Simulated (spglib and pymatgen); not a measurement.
Space group Immm (No. 71); a = 3.8641 Å, b = 5.9871 Å, c = 11.8107 Å, α = 90.00°, β = 90.00°, γ = 90.00°

```json
[
 {"atom": "Ba", "site": "2c", "symmetry": "mmm", "x": "0.0000", "y": "0.0000", "z": "0.5000"},
 {"atom": "Nd", "site": "4j", "symmetry": "mm2", "x": "0.5000", "y": "0.0000", "z": "0.2027"},
 {"atom": "Ni", "site": "2a", "symmetry": "mmm", "x": "0.0000", "y": "0.0000", "z": "0.0000"},
 {"atom": "O", "site": "2b", "symmetry": "mmm", "x": "0.5000", "y": "0.0000", "z": "0.0000"},
 {"atom": "O", "site": "8l", "symmetry": "m..", "x": "0.0000", "y": "0.2415", "z": "0.1451"}
]
```

Q: Describe the stacking of atomic layers parallel to (011) and the surface mesh of an ideal cut.

A: Surface mesh 3.864 Å × 6.897 Å, angle 106.3°, area 25.58 Å². The stacking repeats (up to a lateral shift) every 5.340 Å. Layers (atoms within 0.1 Å grouped), per mesh:

```tsv
layer	height (Å)	atoms	formal charge	gap to next (Å)
1	0.00	O	-2	0.61
2	0.61	Ba	+2	0.61
3	1.21	O	-2	0.98
4	2.19	Nd	+3	0.57
5	2.76	O	-2	0.52
6	3.28	Ni O	0	0.52
7	3.79	O	-2	0.57
8	4.36	Nd	+3	0.98
```

With formal charges Ba +2, Nd +3, Ni +2, O -2: the layers are charged, but a repeat unit that starts at layer 6 has no dipole, Tasker type II (non-polar for that cut).

Structure: Materials Project mp-18763, relaxed with DFT. Analysis: spglib and pymatgen, 0.01 Å.
